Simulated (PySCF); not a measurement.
Gas-phase reaction: 2 SnCl3 + C2Cl4 → 2 SnCl4 + 2 CCl

Computed with PySCF and rigid-rotor harmonic-oscillator thermochemistry at 1 bar. † marks an energy on the PBE0/def2-TZVP geometry and frequencies. CCSD(T) freezes the core. Open shells (unrestricted): SnCl3 (multiplicity 2), CCl (multiplicity 2, electronic degeneracy 4); the rest are closed-shell singlets. Spin-orbit splitting is ignored; it lowers the true energy and changes the entropy of CCl. B3LYP is the form with VWN-RPA correlation. Sn: scalar-relativistic def2 core potential, no spin-orbit coupling. SnCl3: computed as isolated molecules; such fragments, hydroxides, amides, oligomers or adducts are transient or little studied in the gas. CCSD(T) isn't extrapolated to the basis-set limit. The harmonic model lacks anharmonicity and excited electronic states, which grow with temperature; levels with a mode under 35 cm⁻¹ are left out. Soft modes under 120 cm⁻¹ make the harmonic entropy rough for SnCl3, C2Cl4, SnCl4.

| level | ΔE electronic, kJ | ΔH°(298 K), kJ | ΔS°(298 K), J/K | ΔG°(2000 K), kJ |
|---|---|---|---|---|
| B3LYP/def2-TZVP† | 456 | 441 | 143 | 150 |
| CCSD(T)/def2-SVP† | 430 | 415 | 143 | 125 |
| HF/def2-TZVP† | 264 | 249 | 143 | -41 |
| M06-2X/def2-TZVP† | 473 | 458 | 143 | 168 |
| LDA/def2-TZVP† | 639 | 624 | 143 | 333 |
| ωB97M-V/def2-TZVP† | 450 | 435 | 143 | 145 |
| ωB97X-V/def2-TZVP† | 435 | 420 | 143 | 130 |
ΔH° is lowest at HF/def2-TZVP† and highest at LDA/def2-TZVP†. No reference value is set beside these.
